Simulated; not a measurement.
Someone proposes this structure and relaxes it. [C4H11Ge]+, multiplicity 3.

```xyz
16

C     -1.0784     1.4247     0.0637
C     -0.6376    -0.0032    -0.0483
C     -1.1489    -0.9787     0.9066
C      0.2411    -0.3802    -1.1053
Ge     2.1543    -0.1505    -0.1513
H     -2.0633     1.4763    -0.3242
H     -0.4501     2.1330    -0.5344
H     -1.0678     1.7507     1.0614
H     -0.5016    -1.8575     0.9767
H     -2.0738    -1.3291     0.5523
H     -1.2938    -0.5308     1.9096
H      0.2096    -1.4985    -1.3117
H      0.2828     0.2877    -1.9491
H      2.1914    -1.2181     0.9011
H      3.0374    -0.4152    -1.3387
H      2.1987     1.2894     0.3915
```
Charge +1, spin multiplicity 3.

Task: What does the optimisation end at, by PBE0/def2-TZVP, unrestricted?

Result: After 48 energy evaluations the energy has fallen by 1.15 eV and it ends as separated C4H8 + GeH3 (closest contact Ge5···H12 3.5 Å, total charge +1). Against the intended bonding: No longer counted as bonds: C4–Ge5 (2.15 → 3.63 Å). The end point (C1): saddle of order 1 or more (46i, 17i cm⁻¹; values under 40i may be noise). The lowest imaginary mode moves mainly H9, H8, H10, H6, H7.
Pushed off the saddle, the structure relaxes by a further 0.004 eV and now the bonds are those of the previous point (now against before: another conformation, C–C–C–H torsions 5/8/22/25/29° against 1/3/6/7/50/56°). The end point (C1): very flat minimum (lowest mode 13 cm⁻¹; its symmetry is not resolved).

Final geometry:
```xyz
16

C     -1.5657     1.4513     0.0414
C     -1.1459     0.0522    -0.0312
C     -1.6906    -0.9389     0.8964
C     -0.1760    -0.3370    -0.9908
Ge     3.4097    -0.2782    -0.2607
H     -2.5527     1.5709     0.4895
H     -1.4909     1.9757    -0.9126
H     -0.8544     1.9538     0.7256
H     -1.0457    -1.8072     1.0339
H     -2.6326    -1.3086     0.4492
H     -1.9770    -0.4956     1.8524
H      0.0746    -1.3818    -1.1378
H      0.3163     0.4002    -1.6165
H      3.5718    -1.4886     0.6637
H      4.0143    -0.4609    -1.6549
H      3.7320     1.0650     0.4001
```

At this level the state lies 3.38 eV above the end found at multiplicity 1. At the end point <S²> = 2.01. Which piece holds the charge and spin is not read from the run. At the end point: Distances between the pieces and their soft modes are only loosely converged. Bonds are judged by distance (1.2 times the sum of covalent radii, 1.32 for bridging hydrogen, 1.5 where pieces are held stiffly; atoms across a flat four-ring of two O, N, S or halogen bridges, and doubly bridged s-block atoms, are not joined).
